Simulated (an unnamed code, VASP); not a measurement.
# BP in two plane-wave programs, part 2 of 2

One calculation is typed for both programs; each brings its own data sets and cutoff. How far apart do they land? The cell is taken from a series of VASP runs on this material, whose earlier steps may have relaxed, scaled or displaced it; both programs get it as it stands.

VASP 6.6.1 and the unnamed code.

So far: Set-up; VASP: zone-centre phonons, LDA.

## (3) the unnamed code: zone-centre phonons, LDA

Level of this step: the unnamed code beside VASP: Kohn-Sham DFT, plane waves, LDA (unnamed code).

The unnamed code runs on its default PAW (the set named soft_2) files.

The same cell, functional (in two slightly different forms) and mesh now go to the unnamed code, which takes its cutoff from its data sets.

File input.yaml:

```yaml
crystal:
  lattice:
    - [0.0, 2.2449390464, 2.2449390464]
    - [2.2449390464, 0.0, 2.2449390464]
    - [2.2449390464, 2.2449390464, 0.0]
  atoms:
    - { symbol: P, position: [0.75, 0.75, 0.75] }
    - { symbol: B, position: [0.0, 0.0, 0.0] }
hamiltonian:
  xc: lda
  pseudopotentials: { kind: paw }
kpoints:
  mp_grid: { grid: [12, 12, 12] }
scf:
  occupations: { method: fixed }
phonons:
  method: dfpt
  qpoints: [[0, 0, 0]]
  dielectric: true
  rigid_motions: translations
```

On the command line:

```bash
$ dft run input.yaml --threads 4 --pin off --max-ram 9216MiB --backend cpu --events-out ev --progress --plain --runs-dir out
```

Numbers of over 12 decimals in the logs are rounded to 6 here.

Log:

```text
Engine: dft, aarch64-unknown-linux-gnu
Pseudopotentials: kind: paw
Pseudopotential: P, paw, valence charge 5, recommended cutoff 420 eV (normal), P.paw
Pseudopotential: B, paw, valence charge 3, recommended cutoff 420 eV (normal), B.paw
Functional definition: SPW92
  exchange = slater_x
  correlation = pw_c
Crystal: 2 atoms, lattice volume = 22.628 Å³
Basis set: ecut = 420 eV, 459 PW (Γ), exchange–correlation on 48×48×48 points (8 copies of the dense FFT grid, shifted against one another)
Bands: 8, of which v1, the nominal top of the filled ones, is band 4 counted from 1 (3 counted from 0)
Symmetry: 24 space group operations
k-points: 280 of 1728 (irreducible under 4 space group operations, time reversal used)
Non-local potential: P, projectors of the file, l = 0: 2, l = 1: 2, l = 2: 2
Non-local potential: B, projectors of the file, l = 0: 2, l = 1: 2, l = 2: 1
PAW form: soft (Blöchl's): semilocal exchange-correlation on the pseudo side does not see the compensation charge
PAW frozen core: P, regenerated for the run's functional, and the local potential with it (the file was generated under x = pbe(κ = 0.804, μ = 0.219515), c = pbe(β = 0.066725))
PAW frozen core: B, regenerated for the run's functional, and the local potential with it (the file was generated under x = pbe(κ = 0.804, μ = 0.219515), c = pbe(β = 0.066725))
PAW one-centre angular grid: P, 110 points (default); XC on 64 Gauss nodes
PAW one-centre angular grid: B, 110 points (default); XC on 64 Gauss nodes
Initial density: superposition of atomic densities (neutral atoms: chi_scale 0, normalization atom), corrected by the library's trained network
Initial wavefunctions: pseudopotential atomic-orbital guess
Functional: x = slater, c = lda
SCF iter   1: F=—  HF=-876.639097 eV  |F-HF|=—  |Δ(HF+E_count)|=         —  Δρ=5.39e-3  dr2=5.12e-3  ethr=1.77e-3  ⟨swp⟩=5.1  Hψ=16446  notcnv=0  defer=547
preconditioner: auto → none  [insulator: Δε(μ)=1.134 eV  Ē_g=12.937 eV  n_scr=0 (ndim 8)  ℏωp=22.1 eV  f_vac=0.000  ε∞_Penn≈3.9]
SCF iter   2: F=—  HF=-876.638177 eV  |F-HF|=—  |Δ(HF+E_count)|=   9.20e-4  Δρ=2.42e-3  dr2=8.26e-4  ethr=6.40e-5  ⟨swp⟩=2.5  Hψ=5522  notcnv=0  defer=541
SCF iter   3: F=—  HF=-876.637987 eV  |F-HF|=—  |Δ(HF+E_count)|=   1.90e-4  Δρ=1.08e-3  dr2=1.24e-4  ethr=1.03e-5  ⟨swp⟩=2.9  Hψ=3756  notcnv=0  defer=540
SCF iter   4: F=—  HF=-876.637972 eV  |F-HF|=—  |Δ(HF+E_count)|=   1.52e-5  Δρ=4.31e-4  dr2=2.15e-5  ethr=1.55e-6  ⟨swp⟩=1.0  Hψ=2240  notcnv=0  defer=484
SCF iter   5: F=—  HF=-876.637968 eV  |F-HF|=—  |Δ(HF+E_count)|=   3.80e-6  Δρ=9.09e-5  dr2=1.28e-6  ethr=2.68e-7  ⟨swp⟩=1.0  Hψ=2240  notcnv=0  defer=451
SCF iter   6: F=—  HF=-876.637968 eV  |F-HF|=—  |Δ(HF+E_count)|=   2.39e-7  Δρ=1.27e-5  dr2=4.26e-8  ethr=1.60e-8  ⟨swp⟩=2.0  Hψ=3348  notcnv=0  defer=439
SCF iter   7: F=—  HF=-876.637968 eV  |F-HF|=—  |Δ(HF+E_count)|=   1.28e-8  Δρ=1.35e-6  dr2=3.09e-10  ethr=5.33e-10  ⟨swp⟩=2.5  Hψ=3313  notcnv=0  defer=437
SCF iter   8: F=-876.637968 eV  HF=-876.637968 eV  |F-HF|=1.36e-12  |Δ(HF+E_count)|=  6.96e-11  Δρ=1.17e-7  dr2=1.36e-12  ethr=1.25e-12  ⟨swp⟩=10.6  Hψ=16084  notcnv=0
SCF 1 converged in 8 iterations: F = -876.637968 eV  dr2 = 1.36e-12
  greatest PAW one-centre occupation: 0.772 electrons in one spin orbital (limit 2), on the P atom at site 0 (counted from 0), in its partial waves of l = 0
NSCF: frozen V_eff on 1 k-points
DFPT response loops at Γ: preconditioner auto → none (the input reference at scf.mixing.eps_inf says where Resta's filter doesn't serve); β = 0.50; Broyden in place of MSR1
── the response to a field inside a basis, on 12×12×12 k-points: an SCF that follows is theirs, and a resumed run solves both again ──
Bands: 5, of which v1, the nominal top of the filled ones, is band 4 counted from 1 (3 counted from 0)
k-points: 182 of 1728 (irreducible under 6 space group operations, time reversal used)
Initial density: handed on by an earlier stage of this run
Initial wavefunctions: pseudopotential atomic-orbital guess (no wavefunctions were taken with the density)
Eigensolver: Dense (182 Hₖ)
SCF iter   1: F=—  HF=-876.638632 eV  |F-HF|=—  |Δ(HF+E_count)|=         —  Δρ=2.00e-4  dr2=1.13e-6  ethr=1.00e-1
preconditioner: auto → none  [insulator: Δε(μ)=1.314 eV  Ē_g=9.951 eV  n_scr=0 (ndim 8)  ℏωp=22.1 eV  f_vac=0.000  ε∞_Penn≈5.9]
SCF iter   2: F=—  HF=-876.638634 eV  |F-HF|=—  |Δ(HF+E_count)|=   1.28e-6  Δρ=1.02e-4  dr2=2.96e-7  ethr=1.41e-8
SCF iter   3: F=-876.638634 eV  HF=-876.638634 eV  |F-HF|=2.75e-8  |Δ(HF+E_count)|=   4.61e-7  Δρ=1.11e-5  dr2=3.49e-8  ethr=3.70e-9
SCF 1 converged in 3 iterations: F = -876.638634 eV  dr2 = 3.49e-8
DFPT response loops at Γ: mixed as the last ones told, above
SCF converged after 8 iterations
Free energy (F): -876.637968 eV
Harris-Foulkes:  -876.637968 eV  (|F-HF|=1.36e-12)
Internal energy: -876.637968 eV  (E = F + TS)
E sigma→0 (E₀):  -876.637968 eV
Fermi energy:    9.494075 eV
--- Per-component energies (eV) ---
  E_band       = 23.266902
  E_kinetic    = 123.655166
  E_local      = -67.868585  (includes V_loc(G=0)·N_el)
  E_nonlocal   = 47.120741
  E_hartree    = 16.576231
  E_xc         = -94.963453
  E_vxc        = -101.264637  (∫ρ·V_xc dr)
  E_paw        = -612.769877  (= ΣΔE_a)
  E_vpaw       = -11.528246  (= ΣTr[D̂ρ^β])
  E_aug_tail   = -0.000000  (compensation charges beyond the density's cutoff)
  E_ewald      = -288.551377
  E_core_change = 0.163186  (= ΣΔE_core)
  E_smearing   = -0.000000  (= −TS)
  E_closure    = 0.000000  (closes the sum)
  Σ components = -876.637968   (vs F -876.637968, Δ=0.00e0)
--- Band table (eV; the first three rows and the last of 280) ---
  k-point 0: bands = ["-6.1857", "9.4941", "9.4941", "9.4941", "12.9218", "12.9218", "12.9218", "17.3364"]
  k-point 1: bands = ["-6.0574", "8.5259", "9.2758", "9.2758", "13.2233", "13.2233", "13.2855", "17.6742"]
  k-point 2: bands = ["-5.6756", "6.6237", "8.8159", "8.8159", "13.5942", "13.8395", "13.8395", "18.4856"]
  k-point 279: bands = ["-0.8846", "1.4279", "3.6230", "3.8206", "14.7226", "16.2221", "16.8431", "17.1199"]
--- Phonons (Γ-DFPT): 2 representative perturbations + reference, on 280 of 1728 k-points (Σ response iterations 6) ---
  k mesh reduced under 4 symmetry operations, with k and −k counted as one. Each operation leaves every solved perturbation unchanged. A smaller set is not considered because the run solves the response to a homogeneous field
  ASR residual: 7.748e-5 → 0.000e0 eV/Å²; symmetrization residual: 2.318e-7 eV/Å²
  ASR residual per site (eV/Å²): 7.75e-5 5.44e-5
  Γ frequencies (cm⁻¹): 0.00 0.00 0.00 821.01 821.01 821.01
  ε∞ (high-frequency dielectric tensor):
        9.179914    -0.000000     0.000000
       -0.000000     9.179914     0.000000
        0.000000     0.000000     9.179914
  ε⁰ (static dielectric tensor: ions relaxed, cell fixed):
        9.345440    -0.000000     0.000000
       -0.000000     9.345440     0.000000
        0.000000     0.000000     9.345440
  ε⁰ − ε∞ (ionic part):
        0.165526    -0.000000     0.000000
       -0.000000     0.165526     0.000000
        0.000000     0.000000     0.165526
  softest optical mode at Γ: 821.01 cm⁻¹; the repairs (sum rule, projections) moved no ω² at Γ by more than (1.18 cm⁻¹)²
  Born effective charges Z* (e; rows j = field, columns β = displacement):
    site 0:
         0.64121   -0.00000    0.00000
         0.00000    0.64121   -0.00000
        -0.00000    0.00000    0.64121
    site 1:
        -0.64121    0.00000   -0.00000
        -0.00000   -0.64121    0.00000
         0.00000   -0.00000   -0.64121
  Z* charge neutrality: 1.873e-5 e pre-enforcement
  solved inside a basis spanned on kpoints, on 12×12×12 k-points, its susceptibility summed on 16×16×16: ε∞ is read to err by 2.5e-2, Z* by 5.5e-3 e (field_mesh: kpoints solves on kpoints); Z* is corrected for what the basis lacks
  optical modes at Γ without the LO–TO term, one row a degenerate level:
      ω (cm⁻¹)  modes    IR ((D/Å)²/amu)
        821.01      3             3.5511
  optical modes at Γ + LO–TO along q̂ = [1.0000, 0.0000, 0.0000]:
      ω (cm⁻¹)  modes    IR ((D/Å)²/amu)
        821.01      2             2.3674
        828.38      1             1.1837
  optical modes at Γ + LO–TO along q̂ = [0.0000, 1.0000, 0.0000]:
      ω (cm⁻¹)  modes    IR ((D/Å)²/amu)
        821.01      2             2.3674
        828.38      1             1.1837
  optical modes at Γ + LO–TO along q̂ = [0.0000, 0.0000, 1.0000]:
      ω (cm⁻¹)  modes    IR ((D/Å)²/amu)
        821.01      2             2.3674
        828.38      1             1.1837
--- Phonons (arbitrary-q DFPT): 1 explicit q-point ---
  q = [0, 0, 0] (of the zone-centre solve; hermiticity 2.33e-8, symmetrization 8.94e-16): -0.00 0.00 0.00 821.01 821.01 821.01
  sum rule: each row above includes the acoustic sum rule's correction from the zone centre's row sums; it moved no ω² by more than (1.17 cm⁻¹)²
```

Wall time 11 s (4 threads of Arm Neoverse V1, shared host); peak memory 0.65 GiB; 41 s of CPU time.

## (4) Comparison

Known differences besides the potentials themselves: the two LDA forms differ slightly; the cutoff is 420 eV in the unnamed code and 450 eV in VASP; VASP's log shows a relativistic correction to its local exchange, the unnamed code's none. Total energies have different zeros and are not compared.

The two programs side by side:

| quantity | unnamed code | VASP | difference |
| --- | --- | --- | --- |
| ε∞ xx | 9.18 | 9.22 | -0.38 % |
| ε∞ yy | 9.18 | 9.22 | -0.38 % |
| ε∞ zz | 9.18 | 9.22 | -0.38 % |
| Born charge of P1 (mean of the diagonal) (e) | 0.64 | 0.62 | +0.02 |
| Born charge of B2 (mean of the diagonal) (e) | -0.64 | -0.62 | -0.02 |
| optical mode 1 to 3 (cm⁻¹) | 821.0 | 819.5 | +0.19 % |

Modes are paired by rising frequency and degeneracy, not by their patterns, so a pair may still set unlike modes beside each other.

## (5) the unnamed code: zone-centre phonons, PBEsol

Second derivatives magnify differences that forces hide, and they need a tight electronic threshold. The cell compared in this pair holds 23.11 Å³, against 22.63 Å³ for the pair before.

The cell is taken from a series of VASP runs on this material, whose earlier steps may have relaxed, scaled or displaced it; both programs get it as it stands.

input.yaml, the sections that differ from step 3:

```yaml
crystal:
  lattice:
    - [0.0, 2.260668486, 2.260668486]
    - [2.260668486, 0.0, 2.260668486]
    - [2.260668486, 2.260668486, 0.0]
  atoms:
    - { symbol: P, position: [0.75, 0.75, 0.75] }
    - { symbol: B, position: [0.0, 0.0, 0.0] }
hamiltonian:
  xc: pbesol
  pseudopotentials: { kind: paw }
# kpoints, scf, phonons: as in step 3
```

Log:

```text
[...]
Crystal: 2 atoms, lattice volume = 23.107 Å³
Basis set: ecut = 420 eV, 459 PW (Γ), exchange–correlation on 48×48×48 points (8 copies of the dense FFT grid, shifted against one another)
Bands: 8, of which v1, the nominal top of the filled ones, is band 4 counted from 1 (3 counted from 0)
Symmetry: 24 space group operations
k-points: 280 of 1728 (irreducible under 4 space group operations, time reversal used)
[...]
ω (cm⁻¹)  modes    IR ((D/Å)²/amu)
[...]
optical modes at Γ + LO–TO along q̂ = [0.0000, 1.0000, 0.0000]:
      ω (cm⁻¹)  modes    IR ((D/Å)²/amu)
        810.46      2             1.8054
        815.97      1             0.9027
  optical modes at Γ + LO–TO along q̂ = [0.0000, 0.0000, 1.0000]:
      ω (cm⁻¹)  modes    IR ((D/Å)²/amu)
        810.46      2             1.8054
        815.97      1             0.9027
--- Phonons (arbitrary-q DFPT): 1 explicit q-point ---
[...]
[key lines of the parts left out:]
SCF converged after 7 iterations
Free energy (F): -893.589386 eV
Fermi energy:    9.374558 eV
```

Elapsed: 12 s, on 4 threads; peak memory 0.68 GiB.

## (6) VASP: zone-centre phonons, PBEsol

The same cell, functional and mesh now go to VASP, with its own data sets and cutoff.

File INCAR:

```
SYSTEM = BP
PREC = Accurate
ENCUT = 450
EDIFF = 1E-08
NELM = 100
ISMEAR = 0
SIGMA = 0.03
LREAL = .FALSE.
ALGO = Normal
GGA = PS
NBANDS = 10
LORBIT = 11
LWAVE = .FALSE.
LCHARG = .FALSE.
KPAR = 4
IBRION = 8
LEPSILON = .TRUE.
ISIF = 2
```

File POSCAR:

```
BP
1.0
    0.0000000000      2.2606684860      2.2606684860
    2.2606684860      0.0000000000      2.2606684860
    2.2606684860      2.2606684860      0.0000000000
P B
1 1
Direct
    0.7500000000      0.7500000000      0.7500000000
    0.0000000000      0.0000000000      0.0000000000
```

File KPOINTS:

```
Automatic mesh
0
Gamma
12 12 12
0 0 0
```

Potentials, in the order of the species: P and B (PBE family, release 64).

On the command line:

```bash
$ mpirun -np 4 vasp_std
```

Log:

```text
[banner, memory and clock lines left out]
running    4 mpi-ranks, on    1 nodes
[...]
|                                                                             |
|               ----> ADVICE to this user running VASP <----                  |
|                                                                             |
|     You enforced a specific xc type in the INCAR file but a different       |
|     [... a line on the potential file left out ...]
|     I HOPE YOU KNOW WHAT YOU ARE DOING!                                     |
|                                                                             |

 LDA part: xc-table for (Slater+PW92), standard interpolation
 POSCAR, INCAR and KPOINTS ok, starting setup
[...]
entering main loop
       N       E                     dE             d eps       ncg     rms          rms(c)
DAV:   1     0.616201686017E+01    0.61620E+01   -0.36555E+03  1440   0.641E+02
DAV:   2    -0.139584046370E+02   -0.20120E+02   -0.19382E+02  2094   0.104E+02
[...]
RMM:  12    -0.406891791344E-01    0.12693E-08    0.11411E-07  5062   0.251E-06    0.706E-08
 first order change of Fermi-energy   0.14752E-03
 force on displaced ion       1 direction 1 : -19.383  -0.000  -0.000
 Born effective charge ion    1 direction 1 :   0.545   0.000   0.000
 Linear response progress:
  Degree of freedom:   2/  2
       N       E                     dE             d eps       ncg     rms          rms(c)
RMM:   1    -0.454632047147E-01   -0.45463E-01   -0.71722E-03 13699   0.113E+00
RMM:   2    -0.417363911718E-01    0.37268E-02   -0.44213E-04  8825   0.236E-01    0.142E-01
RMM:   3    -0.417737352312E-01   -0.37344E-04   -0.31668E-05  9135   0.846E-02    0.753E-02
RMM:   4    -0.421470863816E-01   -0.37335E-03   -0.80237E-05  8916   0.800E-02    0.963E-03
[...]
RMM:   9    -0.421296830328E-01    0.63106E-07   -0.10090E-07 10015   0.259E-05    0.382E-06
RMM:  10    -0.421296966362E-01   -0.13603E-07   -0.12584E-08  9984   0.731E-06    0.110E-06
RMM:  11    -0.421296897207E-01    0.69156E-08   -0.24190E-08  8846   0.387E-06    0.297E-07
 first order change of Fermi-energy  -0.23419E-04
 force on displaced ion       2 direction 1 : -19.385  -0.000  -0.000
 Born effective charge ion    2 direction 1 :  -0.549   0.000   0.000
 Born effective charges drift removed
 Linear response finished
```

Parts of OUTCAR (step 6):

```text
  Total        0.0008242      0.0008242      0.0008242      0.0000000      0.0000000     -0.0000000
  in kB        0.0571492      0.0571492      0.0571492      0.0000000      0.0000000     -0.0000000
  external PRESSURE =       0.0571492 kB  Pullay stress =       0.0000000 kB

 POSITION                                       TOTAL-FORCE (eV/Angst)
 -----------------------------------------------------------------------------------
      3.39100      3.39100      3.39100         0.000000      0.000000      0.000000
      0.00000      0.00000      0.00000        -0.000000     -0.000000     -0.000000
 -----------------------------------------------------------------------------------
    total drift:                               -0.000000     -0.000000     -0.000000

 MACROSCOPIC STATIC DIELECTRIC TENSOR (including local field effects in DFT)
 ------------------------------------------------------
           9.323697     0.000000     0.000000
           0.000000     9.323697    -0.000000
           0.000000    -0.000000     9.323697
 ------------------------------------------------------

 MACROSCOPIC STATIC DIELECTRIC TENSOR IONIC CONTRIBUTION
 ------------------------------------------------------
           0.120281    -0.000000    -0.000000
          -0.000000     0.120281     0.000000
          -0.000000     0.000000     0.120281
 ------------------------------------------------------

[... 1 part as in an earlier step ...]

[... 1 further part left out ...]
```

## (7) Differences

What differs besides the data sets and the points named for the pairs above, as far as they apply: the unnamed code makes its cores anew for this functional, VASP keeps those of its PBE data sets; VASP leaves aspherical gradient terms in its spheres out (LASPH is not set), the unnamed code keeps them. Total energies have different zeros and are not compared.

Both answers:

| quantity | unnamed code | VASP | difference |
| --- | --- | --- | --- |
| ε∞ xx | 9.30 | 9.32 | -0.22 % |
| ε∞ yy | 9.30 | 9.32 | -0.22 % |
| ε∞ zz | 9.30 | 9.32 | -0.22 % |
| Born charge of P1 (mean of the diagonal) (e) | 0.56 | 0.55 | +0.01 |
| Born charge of B2 (mean of the diagonal) (e) | -0.56 | -0.55 | -0.01 |
| optical mode 1 to 3 (cm⁻¹) | 810.5 | 811.0 | -0.07 % |

Modes are paired by rising frequency and degeneracy, not by their patterns, so a pair may still set unlike modes beside each other.

## (8) Summary of results

| Item | Value |
| --- | --- |
| r.m.s. difference of the optical zone-centre modes, each program's sorted by frequency (zone-centre phonons, LDA) | 1.5 cm⁻¹ |
| r.m.s. difference of the optical zone-centre modes, each program's sorted by frequency (zone-centre phonons, PBEsol) | 0.56 cm⁻¹ |

In words: The r.m.s. difference of the optical zone-centre modes, each program's sorted by frequency is 1.5 cm⁻¹ (zone-centre phonons, LDA). How closely two codes agree says nothing of how well the functional describes the real material.

[Lines on the potential files, build, host, timing and source positions are cut from VASP's logs without a mark.]

[Logs are printed without paths, hosts, clocks, repeated set-up lines and the standing remarks that a program may print on its own settings, such as how far it seeks lower states.]

[Hosts, paths, dates, database ids (printed as entryN), source tags and the programs' standing remarks are cut or masked in the printed files.]
